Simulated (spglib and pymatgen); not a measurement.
```yaml
crystal:
  lattice:
    - [4.59320, 0.00000, 0.00000]
    - [-2.29660, 3.97783, 0.00000]
    - [0.00000, 0.00000, 7.34570]
  atoms:
    - { symbol: Li, position: [0.00000, 0.00000, 0.50000] }
    - { symbol: Li, position: [0.66667, 0.33333, 0.35334] }
    - { symbol: Li, position: [0.33333, 0.66667, 0.64666] }
    - { symbol: Nd, position: [0.00000, 0.00000, 0.00000] }
    - { symbol: Sb, position: [0.66667, 0.33333, 0.74453] }
    - { symbol: Sb, position: [0.33333, 0.66667, 0.25547] }
```

Task: Compute the reciprocal basis b1, b2, b3 (a_i·b_j = 2π δ_ij).

Result: rows in 1/Å:
```
1.3679  0.7898  0.0000
0.0000  1.5796  0.0000
0.0000  0.0000  0.8554
```

Zone volume 1.848 Å⁻³.

Task: How many irreducible k-points remain of a Γ-centred 11×11×6 mesh, with time reversal?

Result: 84 of 726.

The structure is the DFT-relaxed one (GGA, GGA+U or r2SCAN) of Materials Project entry mp-1018769. Analysis: spglib and pymatgen, 0.01 Å.
